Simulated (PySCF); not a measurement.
Gas-phase reaction: 3 SiH₂ + SiF₄ = SiH₃F + 3 SiHF

Computed with PySCF (xtb for GFN2) and rigid-rotor harmonic-oscillator thermochemistry at 1 bar. † marks an energy on the PBE0/def2-TZVP geometry and frequencies; other levels use their own. MP2 and CCSD(T) freeze the core. 6-31G* has spherical d functions here. All species are closed-shell singlets. B3LYP is the form with VWN-RPA correlation. SiHF: computed as isolated molecules; such fragments, hydroxides, amides, oligomers or adducts are transient or little studied in the gas. MP2 isn't extrapolated to the basis-set limit; its ΔH°(298 K) is -20.6 kJ in def2-SVP and -18.4 kJ in def2-TZVPP. CCSD(T) isn't extrapolated to the basis-set limit; its ΔH°(298 K) is -16.6 kJ in def2-SVP and -7.6 kJ in def2-TZVPP. The harmonic model lacks anharmonicity and excited electronic states, which grow with temperature; levels with a mode under 35 cm⁻¹ are left out.

```
level              ΔE electronic, kJ  ΔH°(298 K), kJ  ΔS°(298 K), J/K  ΔG°(1400 K), kJ
-----------------  -----------------  --------------  ---------------  ---------------
B3LYP/6-31G*                     -27             -17               49              -75
BLYP/def2-TZVP†                  -66             -57               49             -116
CCSD(T)/def2-SVP†                -26             -17               49              -76
GFN2-xTB                        -170            -162               43             -216
HF/6-31G*                          9              21               50              -38
HF/def2-TZVP†                     -2               7               49              -53
MP2/def2-SVP†                    -30             -21               49              -80
MP2/def2-TZVPP†                  -28             -18               49              -78
PBE/def2-SVP                     -56             -47               48             -104
PBE0/def2-TZVP                   -34             -25               49              -85
r2SCAN/def2-TZVP†                -28             -19               49              -78
```
ΔH° is lowest at GFN2-xTB and highest at HF/6-31G*. No reference value is set beside these.
